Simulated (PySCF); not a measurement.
C2H3BO3, SMILES O=C1COB1O.

Coordinates come from a TPSSh-D3(BJ)/def2-SVP optimisation. The structure was generated by enumeration, and PubChem lists no compound with its InChIKey, so it may never have been made. One conformer was computed; it need not be the lowest.

Calculation: TPSSh-D3(BJ)/def2-SVP (PySCF 2.14.0).

No scaling factor is applied to the harmonic values.

```csv
mode,ν (cm⁻¹),IR (km/mol),moving atoms (share of kinetic energy)
1,157,16.2,"O 52 %, H 23 %, C 23 %"
2,254,8.6,"O 79 %, H 10 %"
3,287,25.2,"C 36 %, B 28 %, O 26 %, H 10 %"
4,499,96.1,H 90 %
5,499,0.1,"O 40 %, C 29 %, B 16 %, H 15 %"
6,616,12.8,"B 45 %, H 31 %, C 16 %"
7,648,0.5,"O 57 %, C 30 %"
8,695,8.9,"O 56 %, C 24 %, B 13 %"
9,920,2.8,"H 37 %, O 37 %, C 25 %"
10,943,3.8,"H 45 %, C 45 %"
11,969,283.1,"H 41 %, C 39 %, O 19 %"
12,1001,45.0,"C 64 %, O 29 %"
13,1154,0.6,H 89 %
14,1194,79.6,"H 36 %, B 32 %, C 18 %, O 14 %"
15,1308,54.7,"H 44 %, B 22 %, O 19 %, C 15 %"
16,1462,45.8,"H 83 %, B 9 %"
17,1549,321.4,"B 66 %, O 18 %, H 12 %"
18,1877,175.1,"C 63 %, O 36 %"
19,3050,21.7,H 95 %
20,3121,15.4,"H 90 %, C 10 %"
21,3836,136.7,H 94 %
```
